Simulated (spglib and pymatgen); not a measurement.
Simulated powder pattern, Cu Kα, λ = 1.54184 Å (kinematic, ideal powder, no thermal factors, no anomalous dispersion; the 14 strongest lines at most, above 1 %, up to 2θ = 90°):

| 2θ (°) | I/Imax (%) |
|---|---|
| 17.54 | 58 |
| 22.43 | 17 |
| 33.76 | 32 |
| 34.36 | 100 |
| 41.93 | 69 |
| 45.78 | 19 |
| 46.69 | 64 |
| 49.81 | 11 |
| 54.88 | 15 |
| 60.80 | 22 |
| 63.03 | 14 |
| 67.09 | 8.8 |
| 71.74 | 21 |
| 79.99 | 25 |

### Question
Which structure gives this pattern?
A) Ca(GePd)2, I4/mmm (No. 139), a = b = 4.3092 Å, c = 10.1121 Å, α = β = γ = 90.00°
B) La(GePd)2, I4/mmm (No. 139), a = b = 4.3896 Å, c = 10.1041 Å, α = β = γ = 90.00°
C) GePdS3, C2/m (No. 12), a = 14.7606 Å, b = 3.4715 Å, c = 9.3212 Å, α = γ = 90.00°, β = 107.21°
D) Ca2GePd3, R-3m, hexagonal axes (No. 166), a = b = 5.6114 Å, c = 12.3749 Å, α = β = 90.00°, γ = 120.00°

### Answer
A, Ca(GePd)2, I4/mmm (No. 139), a = b = 4.3092 Å, c = 10.1121 Å, α = β = γ = 90.00°

Other candidates: Ca2GePd3, DFT-relaxed, Materials Project mp-1071127; La(GePd)2, DFT-relaxed, Materials Project mp-21033; GePdS3, DFT-relaxed, Materials Project mp-541785.

The structure is the DFT-relaxed one (GGA, GGA+U or r2SCAN) of Materials Project entry mp-16260. (spglib and pymatgen; tolerance 0.01 Å.)
